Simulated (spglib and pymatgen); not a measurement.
## Yb3Ga8Rh3 in Immm

```cif
data_Ga16Rh6Yb6
_chemical_formula_sum 'Yb6 Ga16 Rh6'
_space_group_name_H-M_alt 'Immm'
_space_group_IT_number 71
_space_group_name_Hall '-I 2 2'
_cell_length_a 4.25451
_cell_length_b 9.76585
_cell_length_c 12.59776
_cell_angle_alpha 90.000
_cell_angle_beta 90.000
_cell_angle_gamma 90.000
loop_
_atom_site_label
_atom_site_type_symbol
_atom_site_symmetry_multiplicity
_atom_site_Wyckoff_symbol
_atom_site_fract_x
_atom_site_fract_y
_atom_site_fract_z
_atom_site_occupancy
Yb1 Yb 2 c 0.00000 0.00000 0.50000 1
Yb2 Yb 4 i 0.00000 0.00000 0.17422 1
Ga1 Ga 8 l 0.00000 0.29011 0.37897 1
Ga2 Ga 8 l 0.00000 0.36312 0.16700 1
Rh1 Rh 2 b 0.50000 0.00000 0.00000 1
Rh2 Rh 4 g 0.00000 0.21816 0.00000 1
```

Q: Decompose the zone-centre vibrations into irreducible representations and say which are IR or Raman active.

A: Point group mmm, 14 atoms in the primitive cell, 42 modes. Γ = 6Ag + 3B1g + 3B2g + 6B3g + 2Au + 8B1u + 8B2u + 6B3u. Acoustic: B1u + B2u + B3u. IR active: 7B1u + 7B2u + 5B3u. Raman active: 6Ag + 3B1g + 3B2g + 6B3g. Silent: 2Au. (Labels as in phonopy's character tables, standard setting.)

The structure is the DFT-relaxed one (GGA, GGA+U or r2SCAN) of Materials Project entry mp-1104245. Analysis: spglib and pymatgen, 0.01 Å.
